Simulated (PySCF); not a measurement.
Gas-phase reaction: 2 GeHCl₃ + Ge₂H₆ + Cl₂ → 4 GeH₂Cl₂

Computed with PySCF and rigid-rotor harmonic-oscillator thermochemistry at 1 bar. † marks an energy on the PBE0/def2-TZVP geometry and frequencies; other levels use their own. CCSD(T) freezes the core. 6-31G* has spherical d functions here. All species are closed-shell singlets. Ge: all electrons, no relativistic terms. CCSD(T) isn't extrapolated to the basis-set limit.

```tsv
level	ΔH°(298 K), kJ
BLYP/def2-TZVP†	?
CCSD(T)/def2-SVP†	-291
HF/6-31G*	-342
PBE/def2-SVP	-271
PBE/def2-TZVP†	-260
PBE0/def2-QZVP†	-277
r2SCAN/def2-TZVP†	?
LDA/def2-TZVP†	?
ωB97M-V/def2-TZVP†	?
```

Fill in the missing entries.


- BLYP/def2-TZVP†, ΔH°(298 K), kJ: -264
- r2SCAN/def2-TZVP†, ΔH°(298 K), kJ: -282
- LDA/def2-TZVP†, ΔH°(298 K), kJ: -251
- ωB97M-V/def2-TZVP†, ΔH°(298 K), kJ: -282
